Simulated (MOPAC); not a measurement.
MOPAC input (AM1):

```
AM1 FORCE THERMO(298,298) PRECISE LET GEO-OK AUX(PRECISION=9) THREADS=1
C2H2ClF3

C    -0.81044531 1   -0.52001224 1   -0.35821598 1
C     0.70665225 1   -0.24297190 1   -0.16384448 1
F     1.13831565 1    0.95860941 1   -0.66000503 1
F     1.48099248 1   -1.18111960 1   -0.80279281 1
F     1.13246538 1   -0.27065245 1    1.13777535 1
Cl   -1.82199679 1    0.64362193 1    0.43402606 1
H    -1.03813499 1   -1.52793290 1    0.06464346 1
H    -1.03315461 1   -0.49110638 1   -1.45188220 1
```

From the output:

```
     H    8   0.508762   5.316131

          HEAT OF FORMATION =    -175.607140 KCALS/MOLE

          ZERO POINT ENERGY      27.907 KCAL/MOL

           NORMAL COORDINATE ANALYSIS (Total motion = 1 Angstrom)

   Root No.       1         2         3         4         5         6         7         8

                 1 A"      1 A'      2 A"      2 A'      3 A"      3 A'      4 A'      5 A'

                  65.2     200.8     346.4     352.2     474.7     487.5     588.7     862.5

           1   -0.0000   -0.0561   -0.0000    0.0032   -0.0000   -0.0668   -0.1400    0.0531
           2    0.1109   -0.0476    0.0785    0.0343    0.0184   -0.0153   -0.0262    0.1148
           3   -0.0613   -0.0862   -0.0434    0.0621   -0.0102   -0.0276   -0.0474    0.2078
           4   -0.0000   -0.0619   -0.0000    0.0182    0.0000   -0.0444   -0.1343   -0.0565
           5    0.0280   -0.0205   -0.0265   -0.0173   -0.1004   -0.0682    0.0314   -0.0101
           6   -0.0155   -0.0372    0.0146   -0.0313    0.0555   -0.1235    0.0569   -0.0182
           7    0.0565   -0.1573   -0.1061   -0.0385   -0.0427    0.0233    0.0675   -0.0303
           8    0.0025    0.0258    0.0253    0.0086   -0.0869   -0.1106   -0.0687   -0.0606
           9   -0.0634    0.0222    0.0455   -0.1515   -0.0608    0.1146   -0.0328    0.0069
          10    0.0000    0.1025   -0.0000    0.2330   -0.0000    0.1060    0.0095    0.0159
          11   -0.0523    0.0145   -0.0712    0.0227    0.1061   -0.0462    0.0755    0.0109
          12    0.0289    0.0263    0.0394    0.0410   -0.0586   -0.0837    0.1368    0.0197
          13   -0.0565   -0.1573    0.1061   -0.0385    0.0427    0.0233    0.0675   -0.0303
          14    0.0550    0.0051   -0.0250   -0.1328    0.0052    0.1559    0.0088    0.0381
          15    0.0316    0.0336   -0.0456   -0.0733    0.1060   -0.0326   -0.0756   -0.0476
          16    0.0000    0.1586    0.0000   -0.0897    0.0000   -0.0373    0.0235    0.0236
          17   -0.0612    0.0007    0.0098    0.0459    0.0069    0.0283   -0.0084   -0.0355
          18    0.0338    0.0012   -0.0054    0.0830   -0.0038    0.0512   -0.0151   -0.0642
          19   -0.0567   -0.0881   -0.1232   -0.0213   -0.1604   -0.1206   -0.1412    0.0272
          20    0.1327   -0.0339    0.1268    0.0443    0.0809    0.0058   -0.0263    0.1085
          21   -0.2292   -0.0606   -0.2114    0.0914   -0.1785    0.0180   -0.0602    0.1986
          22    0.0567   -0.0881    0.1232   -0.0213    0.1604   -0.1206   -0.1412    0.0272
          23    0.2647   -0.0332    0.2465    0.0537    0.1942    0.0121   -0.0370    0.1103
          24    0.0097   -0.0610    0.0053    0.0861    0.0265    0.0144   -0.0543    0.1976

   Root No.       9        10        11        12        13        14        15        16

                 4 A"      6 A'      5 A"      7 A'      8 A'      9 A'     10 A'      6 A"

                 909.1    1001.8    1084.0    1260.8    1345.4    1398.9    1499.9    1515.1

           1   -0.0000    0.1717    0.0000   -0.0740   -0.0581   -0.0518   -0.0003    0.0000
           2    0.1098   -0.0345   -0.0137    0.0285   -0.0173    0.0073   -0.0129   -0.0307
           3   -0.0606   -0.0624    0.0076    0.0515   -0.0313    0.0132   -0.0234    0.0170
           4    0.0000   -0.0395    0.0000    0.0038    0.0350    0.2615    0.0503   -0.0000
           5   -0.0073    0.0050   -0.0110    0.0102    0.0010   -0.0214    0.1585    0.3077
           6    0.0040    0.0091    0.0061    0.0185    0.0018   -0.0388    0.2869   -0.1700
           7   -0.0207   -0.0305    0.0117   -0.0030   -0.0049   -0.0356   -0.0319   -0.0495
           8   -0.0240   -0.0654    0.0188   -0.0054   -0.0102   -0.0621   -0.0688   -0.1115
           9   -0.0024   -0.0008    0.0006    0.0003   -0.0001    0.0008   -0.0053    0.0029
          10   -0.0000   -0.0271    0.0000    0.0119   -0.0042   -0.0414    0.0448   -0.0000
          11    0.0049    0.0268   -0.0009   -0.0099    0.0039    0.0421   -0.0564   -0.0057
          12   -0.0027    0.0486    0.0005   -0.0179    0.0070    0.0762   -0.1020    0.0031
          13    0.0207   -0.0305   -0.0117   -0.0030   -0.0049   -0.0356   -0.0319    0.0495
          14   -0.0107    0.0341    0.0095    0.0031    0.0054    0.0337    0.0321   -0.0619
          15    0.0216   -0.0558   -0.0162   -0.0044   -0.0087   -0.0521   -0.0611    0.0928
          16    0.0000   -0.0113   -0.0000    0.0037    0.0014   -0.0015    0.0026    0.0000
          17   -0.0117    0.0155   -0.0067    0.0015   -0.0007   -0.0000   -0.0015   -0.0000
          18    0.0065    0.0280    0.0037    0.0028   -0.0013   -0.0000   -0.0027    0.0000
          19    0.1428    0.2413   -0.3937    0.2968    0.2444   -0.1626   -0.1636   -0.1754
          20    0.0387   -0.0607    0.1206   -0.0981   -0.1043    0.0571    0.0506    0.0455
          21    0.3630   -0.0958    0.2038   -0.2829    0.3399   -0.1366    0.0566   -0.0062
          22   -0.1428    0.2413    0.3937    0.2968    0.2444   -0.1626   -0.1636    0.1754
          23   -0.2866   -0.0488   -0.1083   -0.1872    0.3433   -0.1460    0.0209    0.0295
          24   -0.2260   -0.1024   -0.2106   -0.2336    0.0927   -0.0244    0.0730   -0.0352

   Root No.      17        18

                 7 A"     11 A'

                3038.3    3089.7

           1    0.0000   -0.0224
           2   -0.0534   -0.0159
           3    0.0295   -0.0287
           4    0.0000   -0.0041
           5   -0.0017   -0.0004
           6    0.0009   -0.0008
           7    0.0003    0.0003
           8    0.0003    0.0003
           9    0.0000   -0.0000
          10    0.0000   -0.0000
          11   -0.0001   -0.0000
          12    0.0000   -0.0001
          13   -0.0003    0.0003
          14    0.0001   -0.0002
          15   -0.0002    0.0003
          16   -0.0000    0.0002
          17   -0.0003   -0.0004
          18    0.0002   -0.0006
          19    0.1587    0.1485
          20    0.4399    0.4534
          21    0.0164   -0.0082
          22   -0.1587    0.1485
          23    0.2203   -0.2483
          24   -0.3811    0.3794

           MASS-WEIGHTED COORDINATE ANALYSIS (NORMAL COORDINATES)

   Root No.       1         2         3         4         5         6         7         8

                 1 A"      1 A'      2 A"      2 A'      3 A"      3 A'      4 A'      5 A'

                  65.2     200.8     346.4     352.2     474.7     487.5     588.7     862.5

           1   -0.0000   -0.1271   -0.0000    0.0066   -0.0000   -0.1679   -0.3993    0.1638
           2    0.4124   -0.1079    0.2834    0.0722    0.0616   -0.0384   -0.0746    0.3544
           3   -0.2278   -0.1953   -0.1565    0.1308   -0.0340   -0.0694   -0.1351    0.6415
           4   -0.0000   -0.1403   -0.0000    0.0382    0.0000   -0.1115   -0.3832   -0.1744
           5    0.1041   -0.0465   -0.0955   -0.0364   -0.3364   -0.1715    0.0896   -0.0311
           6   -0.0575   -0.0843    0.0528   -0.0660    0.1858   -0.3105    0.1622   -0.0562
           7    0.2644   -0.4481   -0.4818   -0.1018   -0.1797    0.0738    0.2422   -0.1178
           8    0.0118    0.0735    0.1148    0.0229   -0.3662   -0.3496   -0.2464   -0.2352
           9   -0.2967    0.0632    0.2064   -0.4011   -0.2563    0.3623   -0.1178    0.0266
          10    0.0000    0.2921   -0.0000    0.6170   -0.0000    0.3353    0.0341    0.0619
          11   -0.2444    0.0414   -0.3235    0.0600    0.4468   -0.1462    0.2710    0.0423
          12    0.1350    0.0750    0.1787    0.1086   -0.2468   -0.2646    0.4907    0.0766
          13   -0.2644   -0.4481    0.4818   -0.1018    0.1797    0.0738    0.2422   -0.1177
          14    0.2575    0.0144   -0.1136   -0.3517    0.0220    0.4928    0.0315    0.1478
          15    0.1480    0.0959   -0.2071   -0.1942    0.4464   -0.1030   -0.2713   -0.1849
          16    0.0000    0.6174    0.0000   -0.3243    0.0000   -0.1612    0.1153    0.1251
          17   -0.3910    0.0027    0.0608    0.1658    0.0398    0.1221   -0.0410   -0.1882
          18    0.2160    0.0048   -0.0336    0.3003   -0.0220    0.2211   -0.0742   -0.3406
          19   -0.0611   -0.0578   -0.1288   -0.0130   -0.1556   -0.0878   -0.1167    0.0243
          20    0.1429   -0.0223    0.1326    0.0270    0.0785    0.0042   -0.0217    0.0971
          21   -0.2469   -0.0398   -0.2211    0.0557   -0.1732    0.0131   -0.0498    0.1776
          22    0.0611   -0.0578    0.1288   -0.0130    0.1556   -0.0878   -0.1167    0.0243
          23    0.2851   -0.0218    0.2578    0.0328    0.1884    0.0088   -0.0306    0.0987
          24    0.0104   -0.0400    0.0055    0.0525    0.0257    0.0105   -0.0449    0.1767

   Root No.       9        10        11        12        13        14        15        16

                 4 A"      6 A'      5 A"      7 A'      8 A'      9 A'     10 A'      6 A"

                 909.1    1001.8    1084.0    1260.8    1345.4    1398.9    1499.9    1515.1

           1   -0.0000    0.6308    0.0000   -0.3685   -0.2991   -0.1547   -0.0009    0.0000
           2    0.5156   -0.1268   -0.0709    0.1418   -0.0891    0.0217   -0.0324   -0.0730
           3   -0.2848   -0.2295    0.0392    0.2568   -0.1612    0.0393   -0.0586    0.0403
           4    0.0000   -0.1450    0.0000    0.0191    0.1802    0.7806    0.1261   -0.0000
           5   -0.0342    0.0184   -0.0566    0.0509    0.0050   -0.0640    0.3973    0.7303
           6    0.0189    0.0334    0.0313    0.0921    0.0091   -0.1158    0.7192   -0.4034
           7   -0.1220   -0.1408    0.0757   -0.0185   -0.0317   -0.1335   -0.1007   -0.1479
           8   -0.1417   -0.3022    0.1221   -0.0338   -0.0663   -0.2329   -0.2169   -0.3328
           9   -0.0143   -0.0038    0.0037    0.0019   -0.0005    0.0029   -0.0169    0.0088
          10   -0.0000   -0.1252    0.0000    0.0748   -0.0272   -0.1552    0.1412   -0.0000
```
